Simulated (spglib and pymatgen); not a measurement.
Space group P4/mmm (No. 123); a = 4.5878 Å, b = 4.5878 Å, c = 12.1887 Å, α = 90.00°, β = 90.00°, γ = 90.00°

```csv
atom,site,symmetry,x,y,z
Tm,2h,4mm,0.5000,0.5000,0.3075
In,4i,2mm.,0.0000,0.5000,0.1198
In,2g,4mm,0.0000,0.0000,0.3039
In,2e,mmm.,0.0000,0.5000,0.5000
Co,1c,4/mmm,0.5000,0.5000,0.0000
```

**Question.** Expand the sites to the full conventional cell.

**Answer.** 11 atoms, in fractional coordinates:

```csv
atom,x,y,z
Tm,0.5000,0.5000,0.3075
Tm,0.5000,0.5000,0.6925
In,0.0000,0.5000,0.1198
In,0.0000,0.5000,0.8802
In,0.5000,0.0000,0.1198
In,0.5000,0.0000,0.8802
In,0.0000,0.0000,0.3039
In,0.0000,0.0000,0.6961
In,0.0000,0.5000,0.5000
In,0.5000,0.0000,0.5000
Co,0.5000,0.5000,0.0000
```

Coordinates from mp-646456 of the Materials Project (computed, not measured). Worked out with spglib and pymatgen to 0.01 Å.
